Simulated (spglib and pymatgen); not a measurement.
**Er₂Ni₁₂As₇ structure problem**

```cif
data_As7Er2Ni12
_chemical_formula_sum 'Er2 Ni12 As7'
_space_group_name_H-M_alt 'P-6'
_space_group_IT_number 174
_space_group_name_Hall 'P -6'
_cell_length_a 9.27423
_cell_length_b 9.27423
_cell_length_c 3.78552
_cell_angle_alpha 90.000
_cell_angle_beta 90.000
_cell_angle_gamma 120.000
loop_
_atom_site_label
_atom_site_type_symbol
_atom_site_symmetry_multiplicity
_atom_site_Wyckoff_symbol
_atom_site_fract_x
_atom_site_fract_y
_atom_site_fract_z
_atom_site_occupancy
Er1 Er 1 f 0.66667 0.33333 0.50000 1
Er2 Er 1 c 0.33333 0.66667 0.00000 1
Ni1 Ni 3 j 0.43807 0.05843 0.00000 1
Ni2 Ni 3 j 0.15107 0.27973 0.00000 1
Ni3 Ni 3 k 0.04997 0.62383 0.50000 1
Ni4 Ni 3 k 0.21047 0.09493 0.50000 1
As1 As 1 a 0.00000 0.00000 0.00000 1
As2 As 3 j 0.40487 0.28833 0.00000 1
As3 As 3 k 0.10967 0.40793 0.50000 1
```

Task: List the strongest reflections for neutron radiation (λ = 1.5401 Å).

Result: Simulated powder pattern, neutron, λ = 1.5401 Å (kinematic, ideal powder, no thermal factors, coherent scattering alone; the 30 strongest lines at most, above 1 %, up to 2θ = 90°):

| 2θ (°) | d (Å) | I/Imax (%) | hkl |
|---|---|---|---|
| 11.00 | 8.032 | 5.5 | (1 0 -1 0) |
| 19.12 | 4.637 | 5.4 | (1 1 -2 0) |
| 37.95 | 2.368 | 100 | (1 2 -3 1)+(2 1 -3 1) |
| 40.45 | 2.228 | 9.3 | (3 1 -4 0)+(1 3 -4 0) |
| 41.26 | 2.186 | 15 | (3 0 -3 1) |
| 45.10 | 2.008 | 15 | (4 0 -4 0) |
| 45.84 | 1.977 | 10 | (2 2 -4 1) |
| 47.29 | 1.920 | 43 | (3 1 -4 1)+(1 3 -4 1) |
| 48.01 | 1.893 | 36 | (0002) |
| 49.41 | 1.843 | 19 | (2 3 -5 0)+(3 2 -5 0) |
| 51.46 | 1.774 | 13 | (4 0 -4 1) |
| 52.13 | 1.753 | 27 | (4 1 -5 0)+(1 4 -5 0) |
| 55.39 | 1.657 | 14 | (2 3 -5 1)+(3 2 -5 1) |
| 64.53 | 1.442 | 8.7 | (3 1 -4 2)+(1 3 -4 2) |
| 66.27 | 1.409 | 9.4 | (4 2 -6 1)+(2 4 -6 1) |
| 67.99 | 1.377 | 16 | (4 0 -4 2) |
| 69.68 | 1.348 | 5.3 | (1 5 -6 1)+(5 1 -6 1) |
| 71.35 | 1.320 | 5.9 | (4 3 -7 0)+(3 4 -7 0) |
| 71.36 | 1.320 | 22 | (2 3 -5 2)+(3 2 -5 2) |
| 73.56 | 1.286 | 8.7 | (2 5 -7 0)+(5 2 -7 0) |
| 73.57 | 1.286 | 32 | (4 1 -5 2)+(1 4 -5 2) |
| 75.20 | 1.262 | 10 | (6 0 -6 1) |
| 76.29 | 1.247 | 8.6 | (4 3 -7 1)+(3 4 -7 1) |
| 78.45 | 1.218 | 6.1 | (5 2 -7 1)+(2 5 -7 1) |
| 82.72 | 1.165 | 18 | (1 6 -7 1)+(6 1 -7 1) |
| 82.73 | 1.165 | 31 | (1 2 -3 3)+(2 1 -3 3) |
| 84.31 | 1.147 | 10 | (3 5 -8 0)+(7 0 -7 0) |
| 84.85 | 1.141 | 5.1 | (3 0 -3 3) |
| 89.06 | 1.098 | 31 | (3 5 -8 1)+(7 0 -7 1) |
| 89.07 | 1.098 | 18 | (3 1 -4 3)+(1 3 -4 3) |

The structure is the DFT-relaxed one (GGA, GGA+U or r2SCAN) of Materials Project entry mp-542718. By spglib and pymatgen, symprec 0.01 Å.
